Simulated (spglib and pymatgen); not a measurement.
```cif
data_O14Sr6Ti4
_chemical_formula_sum 'Sr6 Ti4 O14'
_space_group_name_H-M_alt 'I4/mmm'
_space_group_IT_number 139
_space_group_name_Hall '-I 4 2'
_cell_length_a 3.90868
_cell_length_b 3.90868
_cell_length_c 20.36836
_cell_angle_alpha 90.000
_cell_angle_beta 90.000
_cell_angle_gamma 90.000
loop_
_atom_site_label
_atom_site_type_symbol
_atom_site_symmetry_multiplicity
_atom_site_Wyckoff_symbol
_atom_site_fract_x
_atom_site_fract_y
_atom_site_fract_z
_atom_site_occupancy
Sr1 Sr 4 e 0.00000 0.00000 0.31562 1
Sr2 Sr 2 b 0.00000 0.00000 0.50000 1
Ti1 Ti 4 e 0.00000 0.00000 0.09752 1
O1 O 8 g 0.00000 0.50000 0.09618 1
O2 O 4 e 0.00000 0.00000 0.19368 1
O3 O 2 a 0.00000 0.00000 0.00000 1
```

Q: How many optical modes are there at Γ, of which symmetry, and which show in IR and Raman spectra?

A: Point group 4/mmm, 12 atoms in the primitive cell, 36 modes. Γ = 4A1g + B1g + 5Eg + 6A2u + B2u + 7Eu. Acoustic: A2u + Eu. IR active: 5A2u + 6Eu. Raman active: 4A1g + B1g + 5Eg. Silent: B2u. (Labels as in phonopy's character tables, standard setting.)

Coordinates from mp-3349 of the Materials Project (computed, not measured). Worked out with spglib and pymatgen to 0.01 Å.
